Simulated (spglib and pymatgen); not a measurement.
Space group Ima2 (No. 46); a = 7.5322 Å, b = 6.3857 Å, c = 6.4116 Å, α = β = γ = 90.00°

| atom | site | symmetry | x | y | z |
|---|---|---|---|---|---|
| Rb | 4a | ..2 | 0.0000 | 0.0000 | 0.2480 |
| C | 4b | m.. | 0.2500 | 0.5023 | 0.2514 |
| N | 4b | m.. | 0.2500 | 0.6336 | 0.3847 |
| O | 4b | m.. | 0.2500 | 0.3653 | 0.1159 |

Which lines does a powder of this crystal give with neutron radiation (λ = 1.5401 Å)?

Simulated powder pattern, neutron, λ = 1.5401 Å (kinematic, ideal powder, no thermal factors, coherent scattering alone; the 30 strongest lines at most, above 1 %, up to 2θ = 90°):

| 2θ (°) | d (Å) | I/Imax (%) | hkl |
|---|---|---|---|
| 19.60 | 4.525 | 12 | (011) |
| 23.60 | 3.766 | 21 | (200) |
| 27.80 | 3.206 | 11 | (002) |
| 27.91 | 3.193 | 10 | (020) |
| 30.86 | 2.895 | 100 | (211) |
| 33.42 | 2.678 | 26 | (112) |
| 33.50 | 2.672 | 27 | (121) |
| 39.80 | 2.262 | 14 | (022) |
| 48.13 | 1.888 | 13 | (312) |
| 48.19 | 1.886 | 14 | (321) |
| 48.28 | 1.883 | 22 | (400) |
| 52.91 | 1.729 | 7.4 | (123) |
| 52.99 | 1.726 | 6.9 | (132) |
| 56.62 | 1.624 | 6.6 | (402)+(330) |
| 56.69 | 1.622 | 5.9 | (420) |
| 62.95 | 1.475 | 8.0 | (204) |
| 63.19 | 1.470 | 8.0 | (240) |
| 64.16 | 1.450 | 5.5 | (323) |
| 64.29 | 1.447 | 13 | (422) |
| 65.03 | 1.433 | 7.9 | (024) |
| 65.21 | 1.429 | 8.4 | (042) |
| 66.73 | 1.400 | 37 | (233) |
| 70.55 | 1.333 | 7.5 | (512) |
| 70.60 | 1.333 | 7.9 | (521) |
| 79.07 | 1.210 | 22 | (611) |
| 81.86 | 1.175 | 8.9 | (125) |
| 82.15 | 1.172 | 8.7 | (152) |
| 84.97 | 1.140 | 11 | (424) |
| 85.14 | 1.138 | 12 | (442)+(350) |
| 85.81 | 1.131 | 19 | (044) |

Structure: Materials Project mp-1219568, relaxed with DFT. Analysis: spglib and pymatgen, 0.01 Å.
